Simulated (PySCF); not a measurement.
Gas-phase reaction: 2 GaH₃ + 2 N₂ → 2 GaNH₂ + N₂H₂

Energies from PySCF, thermal terms from the rigid-rotor harmonic-oscillator model, ideal gas at 1 bar. † marks an energy on the PBE0/def2-TZVP geometry and frequencies. MP2 and CCSD(T) freeze the core. All species are closed-shell singlets. Ga: all electrons, no relativistic terms. GaH₃, GaNH₂: computed as isolated molecules; such fragments, hydroxides, amides, oligomers or adducts are transient or little studied in the gas. MP2 isn't extrapolated to the basis-set limit; its ΔH°(298 K) is 218.6 kJ in def2-SVP and 157.2 kJ in def2-TZVPP. CCSD(T) isn't extrapolated to the basis-set limit; its ΔH°(298 K) is 190.1 kJ in def2-SVP and 145.4 kJ in def2-TZVPP. The harmonic model lacks anharmonicity and excited electronic states, which grow with temperature; levels with a mode under 35 cm⁻¹ are left out.

| level | ΔE electronic, kJ | ΔH°(298 K), kJ | ΔS°(298 K), J/K | ΔG°(1400 K), kJ |
|---|---|---|---|---|
| BLYP/def2-TZVP† | 16 | 80 | -99 | 230 |
| CCSD(T)/def2-SVP† | 126 | 190 | -99 | 340 |
| MP2/def2-TZVPP† | 93 | 157 | -99 | 307 |
| PBE0/def2-SVP† | 14 | 79 | -99 | 228 |
| r2SCAN/def2-TZVP† | 34 | 99 | -99 | 248 |
| ωB97X-V/def2-TZVP† | 70 | 134 | -99 | 284 |
ΔH° is lowest at PBE0/def2-SVP† and highest at CCSD(T)/def2-SVP†. No reference value is set beside these.
